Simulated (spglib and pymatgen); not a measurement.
LiFeP: one structure

```
CELL_PARAMETERS angstrom
      3.66693     0.00000     0.00000
      0.00000     3.66693     0.00000
      0.00000     0.00000     5.82930
ATOMIC_POSITIONS crystal
  Li 0.00000 0.50000 0.65454
  Li 0.50000 0.00000 0.34546
  Fe 0.00000 0.00000 0.00000
  Fe 0.50000 0.50000 0.00000
  P  0.50000 0.00000 0.79579
  P  0.00000 0.50000 0.20421
```

Task: Convert this structure to an XYZ file.

Result: 
```xyz
6
Lattice="3.6669 0.0000 0.0000 0.0000 3.6669 0.0000 0.0000 0.0000 5.8293" Properties=species:S:1:pos:R:3 pbc="T T T"
Li     0.0000     1.8335     3.8155
Li     1.8335     0.0000     2.0138
Fe     0.0000     0.0000     0.0000
Fe     1.8335     1.8335     0.0000
P      1.8335     0.0000     4.6389
P      0.0000     1.8335     1.1904
```

Structure: Materials Project mp-20049, relaxed with DFT. Analysis: spglib and pymatgen, 0.01 Å.
